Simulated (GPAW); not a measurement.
# Several settings converged on InAs (R3m, 2 atoms in the cell)

```yaml
crystal:
  lattice:
    - [0.00000, 3.02091, 3.02091]
    - [3.02091, 0.00000, 3.02091]
    - [3.02091, 3.02091, 0.00000]
  atoms:
    - { symbol: In, position: [0.00478, 0.00478, 0.00478] }
    - { symbol: As, position: [0.25000, 0.25000, 0.25000] }
```

Base method: LDA (Perdew-Wang 92), GPAW PAW datasets LDA (gpaw-data 1.0.1) (plane waves; GPAW).

Base settings: mode = pw; ecut = 550 eV; xc = LDA; kpts = 4 4 4; mesh shift (steps) = 0 0 0; occupations.name = fermi-dirac; occupations.width = 0.05 eV; nbands = -8; convergence.density = 1e-05 e/electron; convergence.energy = 1e-05 eV/electron.

The count of work is k-points × plane waves × bands × iterations; it is no time. Core times come from one kind of shared machine, to one figure; runs under 30 s give none.

**The k-point mesh at a smearing width of 0.02 eV**

In this ladder: occupations.width = 0.02 eV; nbands = -10; convergence.bands = default.

| kpts | free energy less the last step's (meV/atom) | pressure (GPa) | largest difference of a force vector from the last step's (eV/Å) | count of work / last | core time / last (rough) |
|---|---|---|---|---|---|
| 4 4 4 | 72.03 | -0.19 | 0.027 | 0.044 | – |
| 6 6 6 | 10.21 | -0.67 | 0.008 | 0.13 | 0.1 |
| 9 9 9 | 1.00 | -0.74 | 0.002 | 0.25 | 0.4 |
| 13 13 13 | 0.07 | -0.75 | 0.000 | 0.67 | 1 |
| 15 15 15 | 0.00 | -0.75 | 0.000 | 1.0 | 1 |

Coarsest kpts that holds the forces within 0.005 eV/Å of the last step, with all finer ones: 9 9 9, at 0.25 of the last step's count of work and about 0.4 of the last step's time; the step before is off by 0.008 eV/Å.

Coarsest kpts that holds the pressure within 0.05 GPa of the last step, with all finer ones: 9 9 9, at 0.25 of the last step's count of work and about 0.4 of the last step's time; the step before is off by 0.07 GPa.

Coarsest kpts that holds the free energy within 5 meV/atom of the last step, with all finer ones: 9 9 9, at 0.25 of the last step's count of work and about 0.4 of the last step's time; the step before is off by 10 meV/atom.

**The mesh under tetrahedron occupations**

In this ladder: occupations.name = improved-tetrahedron-method; occupations.width = default; nbands = -10; convergence.bands = default.

| kpts | free energy less the last step's (meV/atom) | pressure (GPa) | largest difference of a force vector from the last step's (eV/Å) | count of work / last | core time / last (rough) |
|---|---|---|---|---|---|
| 4 4 4 | 72.48 | -0.19 | 0.027 | 0.019 | – |
| 5 5 5 | 25.80 | -0.55 | 0.014 | 0.033 | – |
| 6 6 6 | 10.36 | -0.67 | 0.008 | 0.060 | 0.08 |
| 9 9 9 | 1.06 | -0.74 | 0.002 | 0.12 | 0.1 |
| 11 11 11 | 0.31 | -0.74 | 0.001 | 0.26 | 0.4 |
| 18 18 18 | 0.00 | -0.74 | 0.000 | 1.0 | 1 |

Coarsest kpts that holds the forces within 0.01 eV/Å of the last step, with all finer ones: 6 6 6, at 0.060 of the last step's count of work and about 0.08 of the last step's time; the step before is off by 0.014 eV/Å.

Coarsest kpts that holds the pressure within 0.05 GPa of the last step, with all finer ones: 9 9 9, at 0.12 of the last step's count of work and about 0.1 of the last step's time; the step before is off by 0.07 GPa.

Coarsest kpts that holds the free energy within 2 meV/atom of the last step, with all finer ones: 9 9 9, at 0.12 of the last step's count of work and about 0.1 of the last step's time; the step before is off by 10 meV/atom.

On the base run: the starting cell has typed, rounded lattice constants, without a prior relaxation at this level. Its lattice was rescaled by up to half a per cent. One atom was moved a little off its site on purpose. The run gives no clean gap (levels at the Fermi energy touch, overlap or are partly filled at this smearing), which alone does not show that the compound is a metal. Without a gap this mesh is coarse (it stands for a supercell whose shortest vector is 17 Å).
